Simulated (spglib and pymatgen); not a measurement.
## Nd(ZnP)3 in P6₃/mmc

Space group P6₃/mmc (No. 194); a = 4.0197 Å, b = 4.0197 Å, c = 20.0106 Å, α = 90.00°, β = 90.00°, γ = 120.00°

| atom | site | symmetry | x | y | z |
|---|---|---|---|---|---|
| Nd | 2a | -3m. | 0.0000 | 0.0000 | 0.0000 |
| Zn | 2d | -6m2 | 0.6667 | 0.3333 | 0.2500 |
| Zn | 4f | 3m. | 0.3333 | 0.6667 | 0.1302 |
| P | 4f | 3m. | 0.6667 | 0.3333 | 0.0884 |
| P | 2c | -6m2 | 0.3333 | 0.6667 | 0.2500 |

### Question
Expand the sites to the full conventional cell.

### Answer
14 atoms, in fractional coordinates:

```csv
atom,x,y,z
Nd,0.0000,0.0000,0.0000
Nd,0.0000,0.0000,0.5000
Zn,0.3333,0.6667,0.7500
Zn,0.6667,0.3333,0.2500
Zn,0.3333,0.6667,0.1302
Zn,0.3333,0.6667,0.3698
Zn,0.6667,0.3333,0.6302
Zn,0.6667,0.3333,0.8698
P,0.3333,0.6667,0.5884
P,0.3333,0.6667,0.9116
P,0.6667,0.3333,0.0884
P,0.6667,0.3333,0.4116
P,0.3333,0.6667,0.2500
P,0.6667,0.3333,0.7500
```

Structure: Materials Project mp-1209827, relaxed with DFT. Worked out with spglib and pymatgen to 0.01 Å.
